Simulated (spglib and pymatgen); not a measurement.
## La₈(BiSb)₃: a form to analyse

```cif
data_Bi6La16Sb6
_chemical_formula_sum 'La16 Sb6 Bi6'
_space_group_name_H-M_alt 'C2'
_space_group_IT_number 5
_space_group_name_Hall 'C 2y'
_cell_length_a 13.85757
_cell_length_b 9.79797
_cell_length_c 9.78875
_cell_angle_alpha 90.000
_cell_angle_beta 134.895
_cell_angle_gamma 90.000
loop_
_space_group_symop_operation_xyz
  'x, y, z'
  '-x, y, -z'
  'x+1/2, y+1/2, z'
  '-x+1/2, y+1/2, -z'
loop_
_atom_site_label
_atom_site_type_symbol
_atom_site_symmetry_multiplicity
_atom_site_Wyckoff_symbol
_atom_site_fract_x
_atom_site_fract_y
_atom_site_fract_z
_atom_site_occupancy
La1 La 4 c 0.17385 0.17731 0.74088 1
La2 La 4 c 0.18035 0.32153 0.11237 1
La3 La 4 c 0.07346 0.56990 0.39563 1
La4 La 4 c 0.07465 0.93121 0.25876 1
Sb1 Sb 2 b 0.50000 0.37252 0.50000 1
Sb2 Sb 4 c 0.12395 0.25092 0.37307 1
Bi1 Bi 4 c 0.24889 0.99896 0.12227 1
Bi2 Bi 2 a 0.00000 0.62781 0.00000 1
```

Q: Compute the powder pattern for Cu Kα radiation (λ = 1.54184 Å).

A: Simulated powder pattern, Cu Kα, λ = 1.54184 Å (kinematic, ideal powder, no thermal factors, no anomalous dispersion; the 30 strongest lines at most, above 1 %, up to 2θ = 90°):

```
2θ (°)  d (Å)  I/Imax (%)                hkl
------  -----  ----------  -----------------
28.76   3.104          82        (310)+(201)
28.77   3.103          38           (-4 0 1)
28.81   3.099          54              (130)
28.82   3.098          75           (-1 3 1)
28.83   3.097          37           (-2 0 3)
28.84   3.096         100  (-3 1 3)+(-4 0 3)
34.20   2.622          60        (112)+(221)
34.21   2.621          24           (-4 2 1)
34.22   2.620          40     (-5 1 2)+(131)
34.23   2.619          30  (-3 3 1)+(-1 1 3)
34.24   2.619          26           (-1 3 2)
34.25   2.618          55  (-3 3 2)+(-5 1 3)
34.27   2.617          18           (-4 2 3)
41.14   2.194          14        (420)+(202)
41.19   2.192          13              (240)
41.24   2.189          19  (-4 2 4)+(-6 0 4)
43.28   2.091          15        (023)+(132)
43.30   2.090          11           (-5 3 2)
43.31   2.089          17  (-1 3 3)+(-6 2 3)
45.34   2.000          18  (-2 2 4)+(-4 4 2)
45.37   1.999          12           (-6 2 4)
47.24   1.924          13        (113)+(331)
47.28   1.922          18  (-1 1 4)+(-7 1 3)
47.32   1.921          22  (-4 4 3)+(-3 3 4)
58.02   1.590          32     (061)+(-2 6 1)
58.07   1.588          16  (-5 1 6)+(-7 3 5)
61.28   1.513          11  (-1 1 5)+(-5 5 1)
66.02   1.415          12              (044)
66.06   1.414          12           (-8 4 4)
70.64   1.333          21     (-3 7 2)+(171)
```

The structure is the DFT-relaxed one (GGA, GGA+U or r2SCAN) of Materials Project entry mp-1223101. Analysis: spglib and pymatgen, 0.01 Å.
